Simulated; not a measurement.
Defect: interstitial C in fcc Ni, ferromagnetic, neutral cell. These are PBE, PAW (plane waves to 420 eV) values and carry that method's errors.

Input file:

Input for a build of the program from before 0.2:
```yaml
crystal:
  lattice:
    - [7.03874883, 0.0, 0.0]
    - [0.0, 7.03874883, 0.0]
    - [0.0, 0.0, 7.03874883]
  atoms:
    - { symbol: Ni, position: [0.0008439, -0.0011261, -0.0075594], spin: 0.7 }
    - { symbol: Ni, position: [0.0008942, -0.003234, 0.5145735], spin: 0.7 }
    - { symbol: Ni, position: [0.0003995, 0.4999401, -0.0019996], spin: 0.7 }
    - { symbol: Ni, position: [-0.0000432, 0.4994644, 0.503442], spin: 0.7 }
    - { symbol: Ni, position: [0.5006757, -0.0001522, -0.0016548], spin: 0.7 }
    - { symbol: Ni, position: [0.5000876, -0.0001784, 0.5035065], spin: 0.7 }
    - { symbol: Ni, position: [0.5001579, 0.5001079, 0.0002454], spin: 0.7 }
    - { symbol: Ni, position: [0.5006314, 0.4994954, 0.5016876], spin: 0.7 }
    - { symbol: Ni, position: [0.0057853, 0.2622882, 0.2461755], spin: 0.7 }
    - { symbol: Ni, position: [0.0000723, 0.252556, 0.7509373], spin: 0.7 }
    - { symbol: Ni, position: [-0.0056098, 0.7366487, 0.2501386], spin: 0.7 }
    - { symbol: Ni, position: [0.0007813, 0.746826, 0.7504327], spin: 0.7 }
    - { symbol: Ni, position: [0.500179, 0.2525454, 0.2512401], spin: 0.7 }
    - { symbol: Ni, position: [0.5004916, 0.2505794, 0.7506181], spin: 0.7 }
    - { symbol: Ni, position: [0.500659, 0.7471159, 0.2510551], spin: 0.7 }
    - { symbol: Ni, position: [0.4995949, 0.7490404, 0.7509412], spin: 0.7 }
    - { symbol: Ni, position: [0.2726044, 0.0072659, 0.2526759], spin: 0.7 }
    - { symbol: Ni, position: [0.2526745, -0.00004, 0.751064], spin: 0.7 }
    - { symbol: Ni, position: [0.2529547, 0.4997007, 0.2509739], spin: 0.7 }
    - { symbol: Ni, position: [0.2513628, 0.4998364, 0.750815], spin: 0.7 }
    - { symbol: Ni, position: [0.7359477, -0.0069041, 0.2610938], spin: 0.7 }
    - { symbol: Ni, position: [0.747517, -0.0002732, 0.75066], spin: 0.7 }
    - { symbol: Ni, position: [0.7477625, 0.4999642, 0.2505365], spin: 0.7 }
    - { symbol: Ni, position: [0.7490688, 0.499546, 0.7512688], spin: 0.7 }
    - { symbol: Ni, position: [0.2537283, 0.252847, -0.0022506], spin: 0.7 }
    - { symbol: Ni, position: [0.2527803, 0.252807, 0.5035079], spin: 0.7 }
    - { symbol: Ni, position: [0.2527768, 0.7470514, -0.0018463], spin: 0.7 }
    - { symbol: Ni, position: [0.2533384, 0.7463865, 0.503266], spin: 0.7 }
    - { symbol: Ni, position: [0.7469598, 0.2528152, -0.0019172], spin: 0.7 }
    - { symbol: Ni, position: [0.747722, 0.2524808, 0.5035173], spin: 0.7 }
    - { symbol: Ni, position: [0.747481, 0.7469973, -0.00257], spin: 0.7 }
    - { symbol: Ni, position: [0.747065, 0.7467697, 0.5040299], spin: 0.7 }
    - { symbol: C, position: [0.0012882, -0.0034309, 0.2429062] }
  symmetry: { detect: false }
basis:
  ecutwfc: 420
  ecutrho_ratio: 4
  xc_grid: 2
kpoints:
  mp_grid: { grid: [2, 2, 2], shift: [0.5, 0.5, 0.5] }
hamiltonian:
  xc: pbe
  dispersion: none
  pseudopotentials: { kind: paw }
magnetization:
  spin_polarized: true
scf:
  occupations: { method: fermi_dirac, width: 0.1 }
  n_bands: 346
  lower_state_search: "off"
relax:
  f_tol: 0.025
  max_steps: 70
  adjacent_minimum: "off"
  escape_saddle: false
output:
  forces: true
```

What the program printed (shortened: later set-up and iteration lines, positions, band rows cut):

```
WARN scf.n_bands = 346 hosts the net moment |M| = 22.4000 μB (N_el = 580) but caps the reachable moment at 2·n_bands − N_el = 112.0000 μB, below the 362 bands …
Relaxation: its limit of steps is 70 (relax.max_steps)
WARN dft: RAYON_NUM_THREADS=8 ignored (pool sized by the plan → 8); use --threads N
Pseudopotentials: kind: paw
Pseudopotential: Ni, paw, valence charge 18
Pseudopotential: C, paw, valence charge 4
Functional definition: PBE
Crystal: 33 atoms, lattice volume = 348.728 Å³
Basis set: ecut = 420 eV, 6859 PW (Γ), exchange–correlation on 96×96×96 points (8 copies of the dense FFT grid, shifted against one another)
Bands: 346, of which v1, the nominal top of the filled ones, is band 290 counted from 1 (289 counted from 0)
Symmetry: 1 space group operations
k-points: 4 of 8 (time reversal used)
Initial density: superposition of atomic densities (chi_scale 0.1, normalization cell, long waves kept (reshape's long-wave potential 0.14 eV rms))
Starting moments: Σ|m| = 22.4 μB on 32 of 33 sites
Initial wavefunctions: pseudopotential atomic-orbital guess
Eigensolver: davidson
Functional: x = pbe(κ = 0.804, μ = 0.2195149727645171), c = pbe(β = 0.06672455060314922)
SCF iter   1: F=—  HF=-187123.808967 eV  |F-HF|=—  |Δ(HF+E_count)|=         —  Δρ=7.90e-2 (↑4.04e-2 ↓7.90e-2)  dr2=6.62e1  dr2_m=1.69e0  M=17.709 μB ∫|m|=18.648 μB  β_m=0.30  ethr=3.10e-3  ⟨swp⟩=4.0  Hψ=7795  notcnv=0  defer=62
all-band conjugate gradients solve this SCF's bands
preconditioner: auto → Kerker (q_TF=auto, 2.970 Å⁻¹)
spin=Collinear: Kerker preconditioning applied to the charge; magnetization (m = ρ↑ − ρ↓) channel mixes plain (no charge-response kernel on spin).
SCF iter   2: F=—  HF=-187126.989261 eV  |F-HF|=—  |Δ(HF+E_count)|=    3.18e0  Δρ=1.23e-1 (↑4.15e-2 ↓1.23e-1)  dr2=7.90e1  dr2_m=5.70e0  M=17.738 μB ∫|m|=19.025 μB  β_m=0.30  ethr=3.10e-3  ⟨swp⟩=3.0  Hψ=4676  notcnv=0  defer=232
SCF iter   3: F=—  HF=-187122.700438 eV  |F-HF|=—  |Δ(HF+E_count)|=    4.29e0  Δρ=4.07e-2 (↑1.48e-2 ↓4.07e-2)  dr2=8.95e0  dr2_m=9.95e-1  M=17.718 μB ∫|m|=19.205 μB  β_m=0.30  ethr=3.10e-3  ⟨swp⟩=3.0  Hψ=4005  notcnv=0  defer=232
SCF iter   4: F=—  HF=-187122.669151 eV  |F-HF|=—  |Δ(HF+E_count)|=   3.13e-2  Δρ=3.36e-2 (↑1.73e-2 ↓3.36e-2)  dr2=6.71e0  dr2_m=5.51e-1  M=17.746 μB ∫|m|=19.400 μB  β_m=0.30  ethr=1.54e-3  ⟨swp⟩=2.0  Hψ=3349  notcnv=0  defer=232
SCF iter   5: F=—  HF=-187122.487961 eV  |F-HF|=—  |Δ(HF+E_count)|=   1.81e-1  Δρ=1.92e-2 (↑1.70e-2 ↓1.92e-2)  dr2=5.43e0  dr2_m=8.03e-2  M=17.738 μB ∫|m|=19.535 μB  β_m=0.30  ethr=1.16e-3  ⟨swp⟩=2.0  Hψ=2664  notcnv=0  defer=232
SCF iter   6: F=—  HF=-187122.351172 eV  |F-HF|=—  |Δ(HF+E_count)|=   1.37e-1  Δρ=1.23e-2 (↑1.23e-2 ↓7.44e-3)  dr2=1.62e0  dr2_m=9.56e-2  M=17.755 μB ∫|m|=19.688 μB  β_m=0.30  ethr=9.37e-4  ⟨swp⟩=2.0  Hψ=2664  notcnv=0  defer=232
SCF iter   7: F=—  HF=-187122.291868 eV  |F-HF|=—  |Δ(HF+E_count)|=   5.93e-2  Δρ=1.63e-2 (↑5.01e-3 ↓1.63e-2)  dr2=4.92e-1  dr2_m=3.33e-1  M=17.790 μB ∫|m|=19.860 μB  β_m=0.30  ethr=2.80e-4  ⟨swp⟩=2.0  Hψ=2664  notcnv=0  defer=232
SCF iter   8: F=—  HF=-187122.311411 eV  |F-HF|=—  |Δ(HF+E_count)|=   1.95e-2  Δρ=1.44e-2 (↑4.66e-3 ↓1.44e-2)  dr2=5.92e-1  dr2_m=2.31e-1  M=17.806 μB ∫|m|=19.973 μB  β_m=0.30  ethr=8.47e-5  ⟨swp⟩=1.1  Hψ=3144  notcnv=0  defer=232
SCF iter   9: F=—  HF=-187122.317777 eV  |F-HF|=—  |Δ(HF+E_count)|=   6.37e-3  Δρ=8.22e-3 (↑4.47e-3 ↓8.22e-3)  dr2=1.11e-1  dr2_m=1.15e-1  M=17.814 μB ∫|m|=20.050 μB  β_m=0.30  ethr=8.47e-5  ⟨swp⟩=1.2  Hψ=2539  notcnv=0  defer=232
SCF iter  10: F=—  HF=-187122.331473 eV  |F-HF|=—  |Δ(HF+E_count)|=   1.37e-2  Δρ=5.22e-3 (↑5.22e-3 ↓3.14e-3)  dr2=7.73e-2  dr2_m=4.01e-2  M=17.811 μB ∫|m|=20.097 μB  β_m=0.30  ethr=1.92e-5  ⟨swp⟩=1.4  Hψ=2720  notcnv=0  defer=232
Mixer restart at iter 10: flushing history
spin-set hold released at iteration 10 (site moments contracting)
SCF iter  11: F=—  HF=-187122.341691 eV  |F-HF|=—  |Δ(HF+E_count)|=   1.02e-2  Δρ=8.30e-3 (↑2.21e-3 ↓8.30e-3)  dr2=1.88e-1  dr2_m=7.31e-2  M=17.828 μB ∫|m|=20.174 μB  β_m=0.34  ethr=1.33e-5  ⟨swp⟩=2.0  Hψ=4776  notcnv=0  defer=232
SCF iter  12: F=—  HF=-187122.353505 eV  |F-HF|=—  |Δ(HF+E_count)|=   1.18e-2  Δρ=8.03e-3 (↑5.18e-3 ↓8.03e-3)  dr2=5.02e-1  dr2_m=3.57e-2  M=17.817 μB ∫|m|=20.184 μB  β_m=0.05  ethr=1.33e-5  ⟨swp⟩=2.0  Hψ=4816  notcnv=0  defer=232
SCF iter  13: F=—  HF=-187122.339136 eV  |F-HF|=—  |Δ(HF+E_count)|=   1.44e-2  Δρ=2.96e-3 (↑2.96e-3 ↓2.18e-3)  dr2=9.33e-3  dr2_m=1.93e-2  M=17.827 μB ∫|m|=20.220 μB  β_m=0.07  ethr=1.33e-5  ⟨swp⟩=2.5  Hψ=3717  notcnv=0  defer=232
SCF iter  14: F=—  HF=-187122.343272 eV  |F-HF|=—  |Δ(HF+E_count)|=   4.14e-3  Δρ=1.67e-3 (↑1.67e-3 ↓1.47e-3)  dr2=6.99e-4  dr2_m=7.69e-3  M=17.837 μB ∫|m|=20.301 μB  β_m=0.15  ethr=1.61e-6  ⟨swp⟩=2.0  Hψ=3387  notcnv=0  defer=232
SCF iter  15: F=—  HF=-187122.344694 eV  |F-HF|=—  |Δ(HF+E_count)|=   1.42e-3  Δρ=4.78e-4 (↑4.78e-4 ↓3.11e-4)  dr2=5.97e-4  dr2_m=1.97e-4  M=17.849 μB ∫|m|=20.403 μB  β_m=0.40  ethr=1.21e-7  ⟨swp⟩=2.0  Hψ=4850  notcnv=0  defer=232
SCF iter  16: F=—  HF=-187122.345356 eV  |F-HF|=—  |Δ(HF+E_count)|=   6.61e-4  Δρ=8.18e-4 (↑3.24e-4 ↓8.18e-4)  dr2=3.50e-3  dr2_m=3.23e-4  M=17.851 μB ∫|m|=20.395 μB  β_m=0.40  ethr=1.03e-7  ⟨swp⟩=2.0  Hψ=4732  notcnv=0  defer=232
SCF iter  17: F=—  HF=-187122.345305 eV  |F-HF|=—  |Δ(HF+E_count)|=   5.03e-5  Δρ=5.94e-4 (↑1.33e-4 ↓5.94e-4)  dr2=1.92e-3  dr2_m=2.23e-4  M=17.852 μB ∫|m|=20.395 μB  β_m=0.36  ethr=1.03e-7  ⟨swp⟩=2.0  Hψ=3720  notcnv=0  defer=232
SCF iter  18: F=—  HF=-187122.345280 eV  |F-HF|=—  |Δ(HF+E_count)|=   2.56e-5  Δρ=4.13e-4 (↑1.31e-4 ↓4.13e-4)  dr2=1.01e-3  dr2_m=7.52e-5  M=17.852 μB ∫|m|=20.395 μB  β_m=0.28  ethr=1.03e-7  ⟨swp⟩=1.0  Hψ=2565  notcnv=0  defer=232
SCF iter  19: F=—  HF=-187122.345243 eV  |F-HF|=—  |Δ(HF+E_count)|=   3.70e-5  Δρ=1.92e-4 (↑4.87e-5 ↓1.92e-4)  dr2=2.71e-4  dr2_m=2.24e-5  M=17.852 μB ∫|m|=20.395 μB  β_m=0.34  ethr=1.03e-7  ⟨swp⟩=1.0  Hψ=2565  notcnv=0  defer=232
SCF iter  20: F=—  HF=-187122.345248 eV  |F-HF|=—  |Δ(HF+E_count)|=   5.51e-6  Δρ=2.10e-4 (↑5.10e-5 ↓2.10e-4)  dr2=2.40e-4  dr2_m=2.31e-5  M=17.852 μB ∫|m|=20.395 μB  β_m=0.24  ethr=4.68e-8  ⟨swp⟩=1.0  Hψ=2536  notcnv=0  defer=232
SCF iter  21: F=—  HF=-187122.345241 eV  |F-HF|=—  |Δ(HF+E_count)|=   7.29e-6  Δρ=4.81e-5 (↑2.19e-5 ↓4.81e-5)  dr2=2.14e-5  dr2_m=2.53e-6  M=17.852 μB ∫|m|=20.395 μB  β_m=0.27  ethr=4.15e-8  ⟨swp⟩=1.0  Hψ=2536  notcnv=0  defer=232
SCF iter  22: F=—  HF=-187122.345241 eV  |F-HF|=—  |Δ(HF+E_count)|=   3.14e-7  Δρ=6.18e-5 (↑2.42e-5 ↓6.18e-5)  dr2=2.73e-5  dr2_m=2.32e-6  M=17.852 μB ∫|m|=20.394 μB  β_m=0.27  ethr=2.69e-9  ⟨swp⟩=3.0  Hψ=7397  notcnv=0
SCF iter  23: F=-187122.345237 eV  HF=-187122.345241 eV  |F-HF|=3.81e-6  |Δ(HF+E_count)|=   3.81e-7  Δρ=2.18e-5 (↑1.78e-5 ↓2.18e-5)  dr2=4.69e-6  dr2_m=5.19e-7  M=17.852 μB ∫|m|=20.394 μB  ethr=2.69e-9  ⟨swp⟩=2.0  Hψ=6575  notcnv=0
SCF 1 converged in 23 iterations: F = -187122.345237 eV  dr2 = 4.69e-6
relax step   1: F+E_penalty+E_count = -187122.34523698 eV  Δ(F+E_penalty+E_count) = +0.000e0 eV  max|allowed force component| = 1.431e0 eV/Å  Δτ_max = 0.0000 Å  (23 SCF iters, dr2 threshold 1.56e-5 eV, accepted)
density extrapolation: transplant  |δρ|_rms = 3.182e-2 e/Å³  SAD shift = 5.823e-2 e/Å³
Starting moments: Σ|m| = 22.4 μB on 32 of 33 sites; this step starts from the density that it was given
spin=Collinear: Kerker preconditioning applied to the charge; magnetization (m = ρ↑ − ρ↓) channel mixes plain (no charge-response kernel on spin).
SCF 2 converged in 11 iterations: F = -187122.433743 eV  dr2 = 1.59e-5
relax step   2: F+E_penalty+E_count = -187122.43374315 eV  Δ(F+E_penalty+E_count) = -8.851e-2 eV  max|allowed force component| = 1.107e0 eV/Å  Δτ_max = 0.0254 Å  (11 SCF iters, dr2 threshold 1.00e-4 eV, accepted)
density extrapolation: transplant  |δρ|_rms = 3.195e-2 e/Å³  SAD shift = 1.402e-1 e/Å³
spin=Collinear: Kerker preconditioning applied to the charge; magnetization (m = ρ↑ − ρ↓) channel mixes plain (no charge-response kernel on spin).
SCF 3 converged in 13 iterations: F = -187122.529623 eV  dr2 = 3.00e-5
relax step   3: F+E_penalty+E_count = -187122.52962255 eV  Δ(F+E_penalty+E_count) = -9.588e-2 eV  max|allowed force component| = 1.937e-2 eV/Å  Δτ_max = 0.0648 Å  (13 SCF iters, dr2 threshold 7.66e-5 eV, accepted)
spin=Collinear: Kerker preconditioning applied to the charge; magnetization (m = ρ↑ − ρ↓) channel mixes plain (no charge-response kernel on spin).
SCF 4 converged in 9 iterations: F = -187122.529649 eV  dr2 = 3.40e-8
relax step   4: F+E_penalty+E_count = -187122.52964928 eV  Δ(F+E_penalty+E_count) = -2.672e-5 eV  max|allowed force component| = 2.071e-2 eV/Å  Δτ_max = 0.0000 Å  (9 SCF iters, accepted)
SCF converged after 9 iterations
Magnetization: 17.8467 μB (298.9234 up, 281.0766 down)
Absolute magnetization: 20.4055 μB (∫|ρ↑−ρ↓|, with the PAW one-centre terms)
Spin contamination: 0.1991 ħ² per cell (⟨S²⟩ above its minimum at these occupations)
Per-site moments (μB) at R_I (Å): [(0.2714629036259996, 0.7600667328587765), (0.2729130337203916, 0.7610117561449106), (0.652461232693605, 1.009172835874092), (0.6520117108453297, 1.0086330388264322), (0.6524162725299624, 1.0088221293114326), (0.6521605865138823, 1.0085114792826229), (0.6959351459084069, 1.0124273582377448), (0.6959902479154085, 1.0121296826933235), (0.2720324409840217, 0.7604503872448437), (0.6522103808057171, 1.0085645496332305), (0.27190591336001363, 0.7604044389848273), (0.652359555975725, 1.0087657069903908), (0.652214181186618, 1.0087157376440505), (0.6959495062135322, 1.01230386745479), (0.6523466186795633, 1.008924476064315), (0.6959621925902202, 1.0122757030127747), (0.27213811765242457, 0.7605124766342027), (0.652305346478276, 1.0085245419312858), (0.6522147466706322, 1.0090189237327047), (0.6959384062646298, 1.0121979631401443), (0.27229625982702005, 0.7605726829239433), (0.6522888445210449, 1.0088792196760572), (0.6522864307070086, 1.0091897073271434), (0.6959265146992569, 1.0122879463367227), (0.6652937213266541, 1.0123226903616658), (0.6652841993412916, 1.0122129997277676), (0.6653668217766513, 1.0121979631401443), (0.6653352736199953, 1.0122819540201267), (0.6653076877492226, 1.0122879463367227), (0.6653018497267534, 1.0121296826933235), (0.6653623247966247, 1.0122757030127747), (0.6653326186246423, 1.012328252689111), (-0.027906179108684027, 0.7600667328587765)]
Free energy (F): -187122.529649 eV
Harris-Foulkes:  -187122.529649 eV  (|F-HF|=2.50e-8)
Internal energy: -187120.926321 eV  (E = F + TS)
E sigma→0 (E₀):  -187121.727985 eV
Entropy (-TS):   -1.603328 eV (-48.586 meV/atom)
Fermi energy:    18.442633 eV
--- Per-component energies (eV) ---
  E_band       = -8928.449876
  E_kinetic    = 9133.267999
  E_local      = -109824.332151  (includes V_loc(G=0)·N_el)
  E_nonlocal   = 20369.173352
  E_hartree    = 45886.331730
  E_xc         = -2767.858201
  E_vxc        = -3567.242922  (∫ρ·V_xc dr)
  E_paw        = -52249.836677  (= ΣΔE_a)
  E_vpaw       = -16812.004037  (= ΣTr[D̂ρ^β])
  E_aug_tail   = 0.018632  (compensation charges beyond the density's cutoff)
  E_ewald      = -97667.691005
  E_smearing   = -1.603328  (= −TS)
  E_closure    = 0.000000  (closes the sum)
  Σ components = -187122.529649   (vs F -187122.529649, Δ=0.00e0)
  [band-id]    e_kinetic+e_local+e_nonlocal+2·e_hartree+e_vxc+e_vpaw+e_augmentation_tail = -8928.455667   (vs E_band -8928.449876, Δ=-5.79e-3)
--- Forces (eV/Å), atoms counted from 1 ---
  atom   1  Ni    -0.00247039    -0.00387104    -0.00135470
  atom   2  Ni     0.00466562    -0.00508111     0.00940815
  atom   3  Ni     0.00132262    -0.00073166     0.00375051
  atom   4  Ni     0.00273973     0.00270013     0.00372329
  atom   5  Ni    -0.00425013    -0.00276698     0.00432436
  atom   6  Ni     0.00341023    -0.00278393     0.00477324
  atom   7  Ni    -0.00228964     0.00067821     0.00269015
  atom   8  Ni    -0.00310964     0.00132208    -0.00152847
  atom   9  Ni     0.00019597     0.01023915    -0.01054271
  atom  10  Ni     0.00195285     0.00025385     0.00158311
  atom  11  Ni    -0.00189209    -0.00771053    -0.00588764
  atom  12  Ni     0.00037452     0.00108002     0.00100423
  atom  13  Ni    -0.00324728     0.00352130    -0.00191443
  atom  14  Ni    -0.00443027     0.00105910    -0.00294784
  atom  15  Ni     0.00170957     0.00121555    -0.00148870
  atom  16  Ni    -0.00077033     0.00081804    -0.00420818
  atom  17  Ni     0.00426121     0.00119906    -0.00877980
  atom  18  Ni    -0.00025884     0.00276861    -0.00401037
  atom  19  Ni    -0.00007234    -0.00273615     0.00600362
  atom  20  Ni     0.00234173    -0.00129407    -0.00424189
  atom  21  Ni    -0.00481599    -0.00756350     0.00642384
  atom  22  Ni     0.00400576    -0.00099051    -0.00188673
  atom  23  Ni     0.00366684     0.00228843     0.00866352
  atom  24  Ni    -0.00325983     0.00260220    -0.00673992
  atom  25  Ni     0.00006175    -0.00196056     0.00476090
  atom  26  Ni    -0.00017891    -0.00573690    -0.00853922
  atom  27  Ni    -0.00406260     0.00553412     0.00346412
  atom  28  Ni    -0.00293509     0.00593033    -0.00620969
  atom  29  Ni     0.00497701    -0.00150500     0.00009776
  atom  30  Ni    -0.00111680    -0.00719130    -0.00674543
  atom  31  Ni     0.00437352     0.00390558     0.00250795
  atom  32  Ni     0.00004820     0.00449096    -0.00684754
  atom  33  C     -0.00092962     0.00032256     0.02070630
  max |Σ_I F_I| component: 1.73e-5 eV/Å
--- Band table ---
  band table: none
--- Relaxed structure (4 steps of the walk, 4 accepted, 0 SCFs on fresh bases) ---
  F+E_penalty+E_count = -187122.52964928 eV   max|allowed force component| = 2.071e-2 eV/Å
```
